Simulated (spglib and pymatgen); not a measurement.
Cs₂ScInF₆: cubic, a = 9.4795 Å, b = 9.4795 Å, c = 9.4795 Å, α = 90.00°, β = 90.00°, γ = 90.00°.

Question: Compute d for (023) and (310) and their interplanar angle.

Answer: d(023) = 2.629 Å, d(310) = 2.998 Å, angle between normals 79.9°; both lie in the zone [-1 3 -2].

Question: Give the spacings of the planes (-2 2 1) and (233) and the angle between them.

Answer: d(-2 2 1) = 3.160 Å, d(233) = 2.021 Å, angle between normals 69.2°; both lie in the zone [3 8 -10].

Question: Give the spacings of the planes (100) and (-1 1 1) and the angle between them.

Answer: d(100) = 9.480 Å, d(-1 1 1) = 5.473 Å, angle between normals 125.3°; both lie in the zone [0 -1 1].

Coordinates from mp-1113138 of the Materials Project (computed, not measured). By spglib and pymatgen, symprec 0.01 Å.
